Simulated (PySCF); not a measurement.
Gas-phase reaction: Al(OH)₃ + 2 Al + 6 F → 3 AlF₂OH

Method: PySCF energies plus ideal-gas RRHO corrections (1 bar). † marks an energy on the PBE0/def2-TZVP geometry and frequencies; other levels use their own. CCSD(T) freezes the core. 6-31G* has spherical d functions here. Open shells (unrestricted): Al (multiplicity 2, electronic degeneracy 6), F (multiplicity 2, electronic degeneracy 6); the rest are closed-shell singlets. Spin-orbit splitting is ignored; it lowers the true energy and changes the entropy of Al, F. Al(OH)₃, AlF₂OH: computed as isolated molecules; such fragments, hydroxides, amides, oligomers or adducts are transient or little studied in the gas. CCSD(T) isn't extrapolated to the basis-set limit; its ΔH°(298 K) is -3300.1 kJ in def2-SVP and -3462.7 kJ in def2-TZVPP. The harmonic model lacks anharmonicity and excited electronic states, which grow with temperature; levels with a mode under 35 cm⁻¹ are left out.

ΔH° and ΔS° at 298 K: BLYP/def2-TZVP† -3496 kJ, -699 J/K; CCSD(T)/def2-TZVPP† -3463 kJ, -699 J/K; HF/6-31G* -2602 kJ, -703 J/K.

### Question
With the heat capacities included, give log10 K (1 bar) at 500, 800, 1000, 1400, 1800 K from BLYP/def2-TZVP†, CCSD(T)/def2-TZVPP†, HF/6-31G*.

### Answer
```
T (K)  BLYP/def2-TZVP†  CCSD(T)/def2-TZVPP†  HF/6-31G*
-----  ---------------  -------------------  ---------
500              328.5                325.0      234.9
800              191.2                189.0      132.6
1000             145.4                143.7       98.5
1400              93.0                 91.8       59.4
1800              63.9                 63.0       37.7
```
